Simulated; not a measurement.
## 2H-YI2 bilayer (2H stacking) in a perpendicular field

What dipole does a perpendicular field induce in the 2H-YI2 bilayer (2H stacking)? A positive field points along +c.

Main program and level: unnamed code; plane-wave DFT, PBE-D3(BJ), built-in PAW, in the first sound run; inputs show where later runs differ.

## 1. The structure

The cell holds 6 atoms: 4 I and 2 Y. Cell: a = 4.233 Å, b = 4.233 Å, c = 54.355 Å, α = 90.0°, β = 90.0°, γ = 120.0°. Regions: layer 1: 2H-YI2, 3 atoms (2 I and 1 Y); layer 2: 2H-YI2, 3 atoms (2 I and 1 Y). Vacuum lies along c.

## 2. Relaxing the slab

The starting cell is a guess, so the in-plane lattice and the atoms are relaxed first, with the slab cut off from its images along the normal.

Input file input.yaml:

```yaml
crystal:
  lattice:
    - [4.23324, 0.0, 0.0]
    - [-2.11662, 3.6660933803, 0.0]
    - [0.0, 0.0, 54.3549120439]
  atoms:
    - { symbol: I, position: [0.3333333333, 0.6666666667, 0.3927887876] }
    - { symbol: "Y", position: [0.0, 0.0, 0.4312163727], spin: 1.0 }
    - { symbol: I, position: [0.3333333333, 0.6666666667, 0.4696439579] }
    - { symbol: I, position: [0.0, 0.0, 0.5303560421] }
    - { symbol: "Y", position: [0.3333333333, 0.6666666667, 0.5687836273], spin: 1.0 }
    - { symbol: I, position: [0.0, 0.0, 0.6072112124] }
  periodic: [true, true, false]
magnetization:
  spin_polarized: true
kpoints:
  mp_grid: { grid: [12, 12, 1] }
hamiltonian:
  xc: pbe
  dispersion: d3bj
scf:
  occupations: { method: fermi_dirac, width: 0.05 }
  convergence: { dr2_threshold: 1.0e-09 }
relax:
  f_tol: 0.004
  max_steps: 90
  cell: {}
output:
  write_potential: true
  write_density: true
  volumetric_format: npy
```

Launch:

```bash
$ dft run input.yaml --threads 4 --pin off --max-ram 12288MiB --backend cpu --events-out ev --progress --plain --runs-dir out
```

Numbers of over 12 decimals in the logs are rounded to 6 here.

The log of the run:

```text
Warning: relax.cell: scf.convergence.dr2_threshold = 1e-9 eV is looser than the 1.27949443805e-10 eV advised for a relaxation that steers and ends on the stress (1e-10 eV for each atom of the cell: 6, times the square of relax.cell.stress_2d_tol = 0.05 N/m over 21.7 Å (the atoms' height at the walk's start and 5 Å past either face), 2.309e-2 GPa, over a crystal's default 0.05). What an SCF threshold leaves in a stress goes as its square root, and in the free energy as the threshold itself, and one threshold admits the most on a small cell: [figures from the program's tests cut] Set scf.convergence.dr2_threshold to 1.27949443805e-10 eV or tighter. [rest of the remark cut]
Engine: dft, x86_64-unknown-linux-gnu
Pseudopotentials: kind: paw
Pseudopotential: I, paw, valence charge 17, recommended cutoff 420 eV (normal), I.paw
Pseudopotential: Y, paw, valence charge 11, recommended cutoff 420 eV (normal), Y.paw
Functional definition: PBE
  parameter kappa = 0.804
  parameter beta = 0.066725
  exchange = pbe_x(kappa = kappa, mu = beta*pi^2/3)
  correlation = pbe_c(beta = beta)
Crystal: 6 atoms, lattice volume = 843.559 Å³
Basis set: ecut = 420 eV, 16375 PW (Γ), exchange–correlation on 60×60×750 points (8 copies of the dense FFT grid, shifted against one another)
Bands: 56, of which v1, the nominal top of the filled ones, is band 45 counted from 1 (44 counted from 0)
Symmetry: 12 space group operations
Space group: P-3m1 (ITA 164), of the structure as read, at distance tolerance 9.4e-5 Å
Magnetic group: BNS 164.85 (UNI 1315), of the structure as read, at distance tolerance 9.4e-5 Å
k-points: 19 of 144
Non-local potential: I, projectors of the file, l = 0: 2, l = 1: 2, l = 2: 2, l = 3: 2
Non-local potential: Y, projectors of the file, l = 0: 3, l = 1: 2, l = 2: 2, l = 3: 1
PAW form: soft (Blöchl's): semilocal exchange-correlation on the pseudo side does not see the compensation charge
PAW one-centre angular grid: I, 590 points (default); XC on 64 Gauss nodes
PAW one-centre angular grid: Y, 590 points (default); XC on 64 Gauss nodes
Initial density: superposition of atomic densities (neutral atoms: chi_scale 0, normalization atom)
Starting moments: Σ|m| = 2 μB on 2 of 6 sites
Initial wavefunctions: pseudopotential atomic-orbital guess
Functional: x = pbe(κ = 0.804, μ = 0.219515), c = pbe(β = 0.066725)
iter 1 solved again at ethr=8.56e-4 eV; its pass at ethr=3.10e-3 eV (dr2=7.70e-1 eV) is discarded
SCF iter   1: F=—  HF=-37757.929031 eV  |F-HF|=—  |Δ(HF+E_count)|=         —  Δρ=4.75e-3 (↑4.75e-3 ↓4.04e-3)  dr2=7.83e-1  dr2_m=5.40e-2  M=1.582 μB ∫|m|=1.673 μB  β_m=0.30  ethr=8.56e-4  ⟨swp⟩=2.0  Hψ=15172  notcnv=0
Mixer restart at iter 1: flushing history
preconditioner: auto → LDOS  [metal: Δε(μ)=0.002 eV  Ē_g=5.910 eV  σ=0.050 eV  W_gap=0.01  n_scr=110 (ndim 8)  ℏωp=6.5 eV  f_vac=0.713  D(μ)=3.74/eV (n_scr^D=14)]
spin=Collinear: LDOS preconditioning applied to the charge; magnetization (m = ρ↑ − ρ↓) channel mixes plain (no charge-response kernel on spin).
SCF iter   2: F=—  HF=-37757.937607 eV  |F-HF|=—  |Δ(HF+E_count)|=   8.58e-3  Δρ=3.35e-3 (↑3.35e-3 ↓2.68e-3)  dr2=2.31e-1  dr2_m=2.97e-2  M=1.699 μB ∫|m|=1.773 μB  β_m=0.47  ethr=8.56e-4  ⟨swp⟩=3.1  Hψ=3294  notcnv=0
SCF iter   3: F=—  HF=-37758.053677 eV  |F-HF|=—  |Δ(HF+E_count)|=         —  Δρ=1.39e-3 (↑1.39e-3 ↓1.18e-3)  dr2=3.39e-2  dr2_m=5.90e-3  M=1.855 μB ∫|m|=1.911 μB  β_m=0.47  ethr=2.56e-4  ⟨swp⟩=4.4  Hψ=4469  notcnv=0
SCF iter   4: F=—  HF=-37758.078052 eV  |F-HF|=—  |Δ(HF+E_count)|=   2.44e-2  Δρ=7.20e-4 (↑7.15e-4 ↓7.20e-4)  dr2=8.00e-3  dr2_m=1.99e-3  M=1.927 μB ∫|m|=1.986 μB  β_m=0.66  ethr=3.77e-5  ⟨swp⟩=2.9  Hψ=3504  notcnv=0  defer=4
SCF iter   5: F=—  HF=-37758.093654 eV  |F-HF|=—  |Δ(HF+E_count)|=   1.56e-2  Δρ=1.60e-4 (↑1.34e-4 ↓1.60e-4)  dr2=4.10e-4  dr2_m=8.42e-5  M=1.968 μB ∫|m|=2.033 μB  β_m=0.76  ethr=8.89e-6  ⟨swp⟩=3.0  Hψ=4049  notcnv=0  defer=31
SCF iter   6: F=—  HF=-37758.094460 eV  |F-HF|=—  |Δ(HF+E_count)|=   8.06e-4  Δρ=3.54e-5 (↑3.54e-5 ↓3.10e-5)  dr2=9.82e-5  dr2_m=1.97e-6  M=1.972 μB ∫|m|=2.038 μB  β_m=0.68  ethr=4.56e-7  ⟨swp⟩=3.4  Hψ=4221  notcnv=0  defer=31
SCF iter   7: F=—  HF=-37758.094454 eV  |F-HF|=—  |Δ(HF+E_count)|=   5.92e-6  Δρ=1.45e-5 (↑1.45e-5 ↓1.34e-5)  dr2=3.31e-5  dr2_m=4.43e-7  M=1.972 μB ∫|m|=2.038 μB  β_m=0.59  ethr=1.09e-7  ⟨swp⟩=3.6  Hψ=4395  notcnv=0  defer=31
SCF iter   8: F=—  HF=-37758.094453 eV  |F-HF|=—  |Δ(HF+E_count)|=   1.40e-6  Δρ=6.95e-6 (↑6.95e-6 ↓5.91e-6)  dr2=9.99e-7  dr2_m=1.60e-7  M=1.972 μB ∫|m|=2.038 μB  β_m=0.60  ethr=3.68e-8  ⟨swp⟩=2.4  Hψ=2693  notcnv=0  defer=31
SCF iter   9: F=—  HF=-37758.094454 eV  |F-HF|=—  |Δ(HF+E_count)|=   1.60e-6  Δρ=2.37e-6 (↑2.37e-6 ↓1.76e-6)  dr2=3.07e-8  dr2_m=2.32e-8  M=1.972 μB ∫|m|=2.038 μB  β_m=0.73  ethr=1.11e-9  ⟨swp⟩=3.1  Hψ=3760  notcnv=0  defer=31
SCF iter  10: F=—  HF=-37758.094455 eV  |F-HF|=—  |Δ(HF+E_count)|=   2.67e-7  Δρ=7.09e-7 (↑7.09e-7 ↓5.31e-7)  dr2=3.76e-9  dr2_m=1.92e-9  M=1.972 μB ∫|m|=2.038 μB  β_m=0.71  ethr=3.41e-11  ⟨swp⟩=3.3  Hψ=4480  notcnv=0  defer=31
SCF iter  11: F=—  HF=-37758.094455 eV  |F-HF|=—  |Δ(HF+E_count)|=   1.37e-8  Δρ=2.25e-7 (↑2.25e-7 ↓1.64e-7)  dr2=8.25e-10  dr2_m=2.26e-10  M=1.972 μB ∫|m|=2.038 μB  β_m=0.75  ethr=4.17e-12  ⟨swp⟩=3.1  Hψ=4246  notcnv=0  defer=31
SCF iter  12: F=-37758.094455 eV  HF=-37758.094455 eV  |F-HF|=4.29e-10  |Δ(HF+E_count)|=   1.54e-9  Δρ=5.27e-8 (↑5.27e-8 ↓3.80e-8)  dr2=1.09e-10  dr2_m=6.71e-12  M=1.972 μB ∫|m|=2.038 μB  ethr=1.00e-12  ⟨swp⟩=7.5  Hψ=13306  notcnv=0
SCF 1 converged in 12 iterations: F = -37758.094455 eV  dr2 = 1.09e-10
  greatest PAW one-centre occupation: 0.999 electrons in one spin orbital (limit 2), on the I atom at site 3 (counted from 0), in its partial waves of l = 2
relax step   1: F+E_penalty+E_count = -37758.09445458 eV  Δ(F+E_penalty+E_count) = +0.000e0 eV  max|allowed force component| = 6.561e-1 eV/Å  Δτ_max = 0.0000 Å  P = -5.873 N/m  Ω = 843.559 Å³  fix = [c, alpha, beta]  reactions: c -0.000 N/m  (12 SCF iters, accepted)
Crystal: 6 atoms, lattice volume = 796.165 Å³
Basis set: ecut = 420 eV, 15409 PW (Γ), exchange–correlation on 60×60×750 points (8 copies of the dense FFT grid, shifted against one another)
Initial density: handed on by an earlier stage of this run
Starting moments: Σ|m| = 2 μB on 2 of 6 sites; this step starts from the density that it was given
Initial wavefunctions: those handed on with the density
iter 1 solved again at ethr=3.52e-4 eV; its pass at ethr=3.10e-3 eV (dr2=3.16e-1 eV) is discarded
[...]
relax step   5: F+E_penalty+E_count = -37758.46828138 eV  Δ(F+E_penalty+E_count) = -1.239e-3 eV  max|allowed force component| = 6.140e-3 eV/Å  Δτ_max = 0.0475 Å  P = +0.160 N/m  Ω = 764.271 Å³  energy of the carried Pulay correction = +1.694e-3 eV  fix = [c, alpha, beta]  reactions: c +0.000 N/m  (9 SCF iters, accepted)
[...]
relax step   6: F+E_penalty+E_count = -37758.46845650 eV  Δ(F+E_penalty+E_count) = -1.751e-4 eV  max|allowed force component| = 1.427e-3 eV/Å  Δτ_max = 0.0056 Å  P = -0.026 N/m  Ω = 766.959 Å³  energy of the carried Pulay correction = +1.634e-3 eV  fix = [c, alpha, beta]  reactions: c -0.000 N/m  (7 SCF iters, accepted)
Basis set: ecut = 420 eV, 15025 PW (Γ), exchange–correlation on 54×54×750 points (8 copies of the dense FFT grid, shifted against one another)
Initial wavefunctions: pseudopotential atomic-orbital guess (no wavefunctions were taken with the density)
iter 1 solved again at ethr=3.73e-7 eV; its pass at ethr=3.10e-3 eV (dr2=3.35e-4 eV) is discarded
SCF iter   1: F=—  HF=-37758.466792 eV  |F-HF|=—  |Δ(HF+E_count)|=         —  Δρ=1.57e-5 (↑1.54e-5 ↓1.57e-5)  dr2=1.18e-6  dr2_m=1.49e-8  M=1.923 μB ∫|m|=1.987 μB  β_m=0.65  ethr=3.73e-7  ⟨swp⟩=6.4  Hψ=21330  notcnv=0
preconditioner: auto → LDOS  [metal: Δε(μ)=0.025 eV  Ē_g=8.661 eV  σ=0.050 eV  W_gap=0.12  n_scr=26 (ndim 8)  ℏωp=7.8 eV  f_vac=0.717  D(μ)=1.00/eV (n_scr^D=8)]
spin=Collinear: LDOS preconditioning applied to the charge; magnetization (m = ρ↑ − ρ↓) channel mixes plain (no charge-response kernel on spin).
SCF iter   2: F=—  HF=-37758.466753 eV  |F-HF|=—  |Δ(HF+E_count)|=   3.89e-5  Δρ=5.00e-6 (↑4.84e-6 ↓5.00e-6)  dr2=1.13e-7  dr2_m=2.23e-9  M=1.923 μB ∫|m|=1.987 μB  β_m=0.56  ethr=1.31e-9  ⟨swp⟩=3.8  Hψ=4853  notcnv=0
SCF iter   3: F=—  HF=-37758.466753 eV  |F-HF|=—  |Δ(HF+E_count)|=   3.05e-7  Δρ=1.37e-6 (↑1.34e-6 ↓1.37e-6)  dr2=1.06e-8  dr2_m=2.14e-10  M=1.923 μB ∫|m|=1.987 μB  β_m=0.68  ethr=1.25e-10  ⟨swp⟩=3.4  Hψ=3732  notcnv=0
SCF iter   4: F=—  HF=-37758.466753 eV  |F-HF|=—  |Δ(HF+E_count)|=   3.30e-8  Δρ=1.75e-7 (↑1.75e-7 ↓1.71e-7)  dr2=1.58e-9  dr2_m=6.77e-12  M=1.923 μB ∫|m|=1.987 μB  β_m=0.62  ethr=1.18e-11  ⟨swp⟩=3.6  Hψ=4478  notcnv=0
SCF iter   5: F=-37758.466753 eV  HF=-37758.466753 eV  |F-HF|=1.11e-9  |Δ(HF+E_count)|=  8.00e-10  Δρ=6.32e-8 (↑6.32e-8 ↓5.49e-8)  dr2=1.31e-10  dr2_m=2.07e-12  M=1.923 μB ∫|m|=1.987 μB  ethr=1.11e-12  ⟨swp⟩=13.6  Hψ=15387  notcnv=0
SCF 7 converged in 5 iterations: F = -37758.466753 eV  dr2 = 1.31e-10
relax step   7: F+E_penalty+E_count = -37758.46675329 eV  Δ(F+E_penalty+E_count) = +1.703e-3 eV  max|allowed force component| = 1.408e-3 eV/Å  Δτ_max = 0.0000 Å  P = -0.028 N/m  Ω = 766.959 Å³  fix = [c, alpha, beta]  reactions: c -0.000 N/m  stress off target by 2.80e-2 N/m on what of the cell is left free  SCF on the basis re-selected at this cell (its energy is not comparable with the rows above)  (5 SCF iters)
basis re-selected at this cell: Δ(F+E_penalty+E_count) = +1.703e-3 eV, ΔP = -0.002 N/m vs the last step (what re-selecting the basis moved, of the pressure what is left beyond the Pulay correction that the steps carried, after the strain that the cell walked since its last selection, with what the two solves' SCF thresholds leave and, on support functions, any second-order correction that the steps lacked; it is no measure of the basis error at this ecutwfc). The dense FFT grid was sized anew with the basis: this SCF ran on 27×27×375 points, the steps before it on 30×30×375, so part of this shift can come from that change (see relax.cell in the input reference). [rest of the remark cut]
WARN: The output density's exchange-correlation potential varies sharply where the density is thin. Do not read a vacuum level from v_tot or v_xc, or from such a field of the output density. On a cell that repeats whose density bears no net charge and no dipole along the vacuum's axis use v_es (v_loc + v_h of the components); under efield.dipole_correction with no amplitude use v_es + v_field, which holds any externa [...]
an SCF from antiferromagnetic starting moments (0.00, -1.00, 0.00, 0.00, 1.00, 0.00 Bohr magnetons, atom by atom) was not made, so that it is not known whether that order lies lower: the deck asks for what bars it, or types moments that do (magnetization.spin_polarized, in the input reference, names some of the keys), or the run goes by scf.lower_state_search: light, the default, which as a rule tries one only behind [...]
SCF converged after 5 iterations
Magnetization: 1.9234 μB (45.9617 up, 44.0383 down)
Absolute magnetization: 1.9895 μB (∫|ρ↑−ρ↓|, with the PAW one-centre terms)
Spin contamination: 0.0081 ħ² per cell (⟨S²⟩ above its minimum at these occupations)
Per-site moments (μB) at R_I (Å): [(0.013301, 1.274234), (0.382122, 1.272768), (0.013349, 1.272768), (0.013349, 1.272768), (0.382122, 1.272768), (0.013301, 1.274234)]
Free energy (F): -37758.466753 eV
Harris-Foulkes:  -37758.466753 eV  (|F-HF|=1.11e-9)
Internal energy: -37758.457899 eV  (E = F + TS)
E sigma→0 (E₀):  -37758.462326 eV
Entropy (-TS):   -0.008854 eV (-1.476 meV/atom)
Fermi energy:    -3.622428 eV
--- Per-component energies (eV) ---
  E_band       = -2849.416807
  E_kinetic    = 1368.997451
  E_local      = -465700.144535  (includes V_loc(G=0)·N_el)
  E_nonlocal   = -262.460969
  E_hartree    = 232217.337530
  E_xc         = -861.006391
  E_vxc        = -915.486859  (∫ρ·V_xc dr)
  E_paw        = -24917.194221  (= ΣΔE_a)
  E_vpaw       = -1774.996973  (= ΣTr[D̂ρ^β])
  E_aug_tail   = -0.000031  (compensation charges beyond the density's cutoff)
  E_ewald      = 220397.830420
  E_disp       = -1.817154  (pairwise vdW)
  E_smearing   = -0.008854  (= −TS)
  E_closure    = -0.000000  (closes the sum)
  Σ components = -37758.466753   (vs F -37758.466753, Δ=0.00e0)
--- Forces (eV/Å), atoms counted from 1 ---
  atom   1  I     -0.00000000    -0.00000000     0.00140837
  atom   2  Y      0.00000000    -0.00000000    -0.00048727
  atom   3  I     -0.00000000    -0.00000000     0.00024178
  atom   4  I      0.00000000     0.00000000    -0.00024178
  atom   5  Y      0.00000000     0.00000000     0.00048727
  atom   6  I      0.00000000     0.00000000    -0.00140837
  max |Σ_I F_I| component: 5.78e-19 eV/Å
--- 2D stress c σ (N/m, compression-positive) ---
       -0.027998       0.000000      -0.000000
        0.000000      -0.027998       0.000000
       -0.000000       0.000000      -0.000000
  P = ½ c Tr σ = -0.0280 N/m
--- Band table (eV; the first three rows and the last of 38) ---
  k-point 0 ↑: bands = [... 41 lower, -6.4091, -6.3523, -6.3523, -3.8401, -3.5573, -2.3461, -2.3461, -2.2790, ... 7 higher]
  k-point 1 ↑: bands = [... 41 lower, -6.5457, -6.4876, -6.4282, -3.8377, -3.6426, -2.4014, -2.3724, -2.3118, ... 7 higher]
  k-point 2 ↑: bands = [... 41 lower, -6.6840, -6.6634, -6.6176, -3.9057, -3.8939, -2.5416, -2.3367, -2.1822, ... 7 higher]
  k-point 18 ↓: bands = [... 41 lower, -7.9122, -7.2194, -7.2194, -2.5979, -2.5119, -1.5225, -1.2051, -1.2051, ... 7 higher]
  the weakly bound empty levels are not read free of the cell's end (no_gap_told)
--- Relaxed structure (6 steps of the walk, 6 accepted, 1 SCFs on fresh bases) ---
  F+E_penalty+E_count = -37758.46675329 eV   max|allowed force component| = 1.408e-3 eV/Å   (the final SCF, on the basis selected at the relaxed cell)
  cell:  # Å, volume = 766.9592 Å³
    - [4.036467, 0.0, 0]
    - [-2.018234, 3.495683, 0]
    - [0, 0, 54.3549120439]
  atoms:
    - { symbol: I, position: [0.333333, 0.666667, 0.393969] }
    - { symbol: Y, position: [9.278516089973229e-18, -5.0885221963063406e-17, 0.431272] }
    - { symbol: I, position: [0.333333, 0.666667, 0.468476] }
    - { symbol: I, position: [9.806836414871152e-18, -5.088522196306342e-17, 0.531524] }
    - { symbol: Y, position: [0.333333, 0.666667, 0.568728] }
    - { symbol: I, position: [8.690929361319764e-18, -5.088522196306341e-17, 0.606031] }
```

Run time: 2.3 min. Hardware: 4 threads of AMD EPYC 9R14 (Zen 4), shared host; peak memory 2.4 GiB.

Relaxation path:

```
step  energy less that of the first step (eV)  largest force component (eV/Å)  volume (Å³)
   1                                   0.0000                          0.6561       843.56
   2                                  -0.3360                          0.1495       796.16
   3                                  -0.3617                          0.0810       763.50
   4                                  -0.3726                          0.0198       768.34
   5                                  -0.3738                          0.0061       764.27
   6                                  -0.3740                          0.0014       766.96
  7*                                  -0.3723                          0.0014       766.96
```

Relaxation steps marked * repeat the geometry before them on a plane-wave basis chosen anew for their cell, so energy and pressure can jump there.

The run keeps the 12 symmetry operations that it works with, so distortions that break them were not tested.

```
cell as run  before  after  change
      a (Å)   4.233  4.036  -4.6 %
      b (Å)   4.233  4.036  -4.6 %
```

The atoms that moved most (Å, along periodic axes as changes of fractional coordinates times the final cell, across vacuum about the mean position):

```
atom     dx     dy      dz  length
  I1  0.000  0.000   0.064   0.064
  I6  0.000  0.000  -0.064   0.064
  I3  0.000  0.000  -0.063   0.063
  I4  0.000  0.000   0.063   0.063
```

Final coordinates:

```cif
data_structure
_symmetry_space_group_name_H-M 'P 1'
_symmetry_Int_Tables_number 1
_cell_length_a 4.0365
_cell_length_b 4.0365
_cell_length_c 54.3549
_cell_angle_alpha 90.000
_cell_angle_beta 90.000
_cell_angle_gamma 120.000
_cell_volume 766.96
loop_
_atom_site_label
_atom_site_type_symbol
_atom_site_fract_x
_atom_site_fract_y
_atom_site_fract_z
_atom_site_occupancy
I1 I 0.33333 0.66667 0.39397 1
Y2 Y 0.00000 0.00000 0.43127 1
I3 I 0.33333 0.66667 0.46848 1
I4 I 0.00000 0.00000 0.53152 1
Y5 Y 0.33333 0.66667 0.56873 1
I6 I 0.00000 0.00000 0.60603 1
```

Numbers from this step:

| Item | Value |
| --- | --- |
| energy at zero smearing | -37758.4623 eV |
| total moment | 1.923 μB |
| site moments | 0.01330, 0.3821, 0.01335, 0.01335, 0.3821, 0.01330 μB |

Site moment by atom:

```
atom  site moment (μB)
  I1             0.013
  Y2             0.382
  I3             0.013
  I4             0.013
  Y5             0.382
  I6             0.013
```

The lattice constant a goes from 4.233 to 4.036 Å.

(Part 1 of 3 ends here.)

[Logs are printed without paths, hosts, clocks, repeated set-up lines and the standing remarks that a program may print on its own settings, such as how far it seeks lower states.]

[Hosts, paths, dates, database ids (printed as entryN), source tags and the programs' standing remarks are cut or masked in the printed files.]

[Maps of the electrostatic potential energy from the program leave out the sawtooth potential of an applied field or a dipole correction, so their vacuum need not be flat; planar profiles and work functions include it.]
